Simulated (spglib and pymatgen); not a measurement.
Space group Pc (No. 7); a = 5.0103 Å, b = 5.4003 Å, c = 8.0557 Å, α = 90.00°, β = 128.31°, γ = 90.00°

```json
[
 {"atom": "Li", "site": "2a", "symmetry": "1", "x": "0.4894", "y": "0.1762", "z": "0.9991"},
 {"atom": "Li", "site": "2a", "symmetry": "1", "x": "0.2396", "y": "0.3442", "z": "0.2476"},
 {"atom": "Co", "site": "2a", "symmetry": "1", "x": "0.9824", "y": "0.1698", "z": "0.4925"},
 {"atom": "Si", "site": "2a", "symmetry": "1", "x": "0.7322", "y": "0.6732", "z": "0.2474"},
 {"atom": "O", "site": "2a", "symmetry": "1", "x": "0.0556", "y": "0.1842", "z": "0.9635"},
 {"atom": "O", "site": "2a", "symmetry": "1", "x": "0.8392", "y": "0.3830", "z": "0.2482"},
 {"atom": "O", "site": "2a", "symmetry": "1", "x": "0.4012", "y": "0.6805", "z": "0.2466"},
 {"atom": "O", "site": "2a", "symmetry": "1", "x": "0.6224", "y": "0.1836", "z": "0.5310"}
]
```

**Question.** Decompose the zone-centre vibrations into irreducible representations and say which are IR or Raman active.

**Answer.** Point group m, 16 atoms in the primitive cell, 48 modes. Γ = 24A' + 24A''. Acoustic: 2A' + A''. IR active: 22A' + 23A''. Raman active: 22A' + 23A''. Silent: none. (Labels as in phonopy's character tables, standard setting.)

Structure: Materials Project mp-753732, relaxed with DFT. Analysis: spglib and pymatgen, 0.01 Å.
